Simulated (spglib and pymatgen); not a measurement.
Total pair distribution g(r) of the ideal crystal, all pairs weighted alike, broadened by a Gaussian of σ = 0.08 Å:

(r (Å), g(r)): (1.7, 0.00); (1.8, 0.05); (1.9, 1.02); (2.0, 4.30); (2.1, 4.14); (2.2, 0.91); (2.3, 0.05); (2.4, 0.00); (2.5, 0.00); (2.6, 0.00); (2.7, 0.00); (2.8, 0.00); (2.9, 0.00); (3.0, 0.00); (3.1, 0.12); (3.2, 0.87); (3.3, 1.72); (3.4, 1.08); (3.5, 0.42); (3.6, 0.93); (3.7, 1.73); (3.8, 1.40); (3.9, 1.17); (4.0, 1.42); (4.1, 1.88); (4.2, 1.33); (4.3, 0.97); (4.4, 1.32); (4.5, 1.24); (4.6, 0.91); (4.7, 0.96); (4.8, 1.00); (4.9, 0.88); (5.0, 0.74); (5.1, 0.92); (5.2, 1.42); (5.3, 1.57); (5.4, 1.09); (5.5, 0.80); (5.6, 0.83); (5.7, 0.92); (5.8, 0.97); (5.9, 0.92); (6.0, 0.63)

Pick the candidate that matches the pair distribution.
(A) S, C2/c (No. 15), a = 12.9349 Å, b = 10.3659 Å, c = 8.5765 Å, α = γ = 90.00°, β = 106.19°
(B) S, Pnnm (No. 58), a = 4.8107 Å, b = 9.2691 Å, c = 14.9089 Å, α = β = γ = 90.00°
(C) S, R-3, hexagonal axes (No. 148), a = b = 10.8477 Å, c = 4.4981 Å, α = β = 90.00°, γ = 120.00°
(D) S, P2₁/c (No. 14), a = 9.9463 Å, b = 7.8826 Å, c = 9.7147 Å, α = γ = 90.00°, β = 101.39°

A, S, C2/c (No. 15), a = 12.9349 Å, b = 10.3659 Å, c = 8.5765 Å, α = γ = 90.00°, β = 106.19°

Other candidates: S, DFT-relaxed, Materials Project mp-558014; S, DFT-relaxed, Materials Project mp-7; S, DFT-relaxed, Materials Project mp-557559.

The structure is the DFT-relaxed one (GGA, GGA+U or r2SCAN) of Materials Project entry mp-557376. Analysis: spglib and pymatgen, 0.01 Å.
